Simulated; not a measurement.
**Convergence series on Y2Be2SiO7 (P-42_1m, 24 atoms in the cell)**

```yaml
crystal:
  lattice:
    - [7.34938, 0.00000, 0.00000]
    - [0.00000, 7.34938, 0.00000]
    - [0.00000, 0.00000, 4.80136]
  atoms:
    - { symbol: Y, position: [0.15901, 0.34099, 0.50751] }
    - { symbol: Y, position: [0.34099, 0.84099, 0.49249] }
    - { symbol: Y, position: [0.84099, 0.65901, 0.50751] }
    - { symbol: Y, position: [0.65901, 0.15901, 0.49249] }
    - { symbol: Be, position: [0.13667, 0.63667, 0.04016] }
    - { symbol: Be, position: [0.63667, 0.86333, 0.95984] }
    - { symbol: Be, position: [0.86333, 0.36333, 0.04016] }
    - { symbol: Be, position: [0.36333, 0.13667, 0.95984] }
    - { symbol: Si, position: [0.50000, 0.50000, 0.00000] }
    - { symbol: Si, position: [0.00000, 0.00000, 0.00000] }
    - { symbol: O, position: [0.91831, 0.16291, 0.19880] }
    - { symbol: O, position: [0.16291, 0.08169, 0.80120] }
    - { symbol: O, position: [0.08169, 0.83709, 0.19880] }
    - { symbol: O, position: [0.83709, 0.91831, 0.80120] }
    - { symbol: O, position: [0.41831, 0.33709, 0.80120] }
    - { symbol: O, position: [0.66291, 0.41831, 0.19880] }
    - { symbol: O, position: [0.58169, 0.66291, 0.80120] }
    - { symbol: O, position: [0.33709, 0.58169, 0.19880] }
    - { symbol: O, position: [0.64131, 0.85869, 0.29110] }
    - { symbol: O, position: [0.85869, 0.35869, 0.70890] }
    - { symbol: O, position: [0.35869, 0.14131, 0.29110] }
    - { symbol: O, position: [0.14131, 0.64131, 0.70890] }
    - { symbol: O, position: [0.50000, 0.00000, 0.81856] }
    - { symbol: O, position: [0.00000, 0.50000, 0.18144] }
```

Level of theory: PBEsol, default PAW files made with PBE (plane waves).

The starting cell comes from a database of computed structures (which also holds hypothetical and non-ambient phases and stackings), without a prior relaxation at this level. In the base run, with a pressure of about -6 GPa the cell is away from its equilibrium volume at this level. The program's pressure includes its estimate of the finite-basis (Pulay) stress.

Held fixed: kpoints.mp_grid.grid = 3 3 4; hamiltonian.xc = pbesol; hamiltonian.pseudopotentials = {kind: paw} (the program's default PAW files); scf.occupations.method = fixed.

ΔF is the free energy per atom less that of the last row (840 eV).

The first pressure column holds the program's estimate of the finite-basis (Pulay) stress, which hides part of the cutoff error; the other is without it.

| basis.ecutwfc | ΔF (meV/atom) | pressure (GPa) | largest force (eV/Å) | gap on the mesh (eV) | pressure at a fixed set of plane waves (GPa) | plane waves | iterations |
|---|---|---|---|---|---|---|---|
| 170 eV | 7828.2 | -11.28 | 1.211 | 4.070 | -297.19 | 1283 | 9 |
| 210 eV | 3058.4 | -1.20 | 1.371 | 4.819 | -159.98 | 1827 | 9 |
| 250 eV | 1079.8 | -4.48 | 0.503 | 4.951 | -76.31 | 2353 | 9 |
| 295 eV | 309.5 | -5.95 | 0.214 | 5.040 | -32.11 | 2961 | 8 |
| 335 eV | 92.2 | -5.85 | 0.268 | 5.053 | -15.64 | 3595 | 8 |
| 380 eV | 19.3 | -5.73 | 0.291 | 5.058 | -8.44 | 4355 | 8 |
| 420 eV | 3.9 | -5.70 | 0.291 | 5.059 | -6.37 | 5065 | 8 |
| 485 eV | 0.66 | -5.69 | 0.291 | 5.059 | -5.71 | 6305 | 8 |
| 545 eV | 0.54 | -5.69 | 0.291 | 5.059 | -5.71 | 7499 | 8 |
| 630 eV | 0.27 | -5.70 | 0.291 | 5.059 | -5.71 | 9271 | 8 |
| 735 eV | 0.18 | -5.70 | 0.291 | 5.059 | -5.71 | 11817 | 8 |
| 840 eV | 0.00 | -5.70 | 0.291 | 5.059 | -5.72 | 14371 | 8 |

Gap on the mesh within 0.05 eV of the last row: from basis.ecutwfc = 295 eV on; the one before it is off by 0.11 eV. The value it settles on is 5.06 eV at this level of theory and with the other settings as held.

Largest force within 0.01 eV/Å of the last row: from basis.ecutwfc = 380 eV on; the one before it is off by 0.023 eV/Å. The value it settles on is 0.291 eV/Å at this level of theory and with the other settings as held.

The gap is read on the k-point mesh of the run and can differ from the gap over the whole zone at this level.

Keys are those of the program.
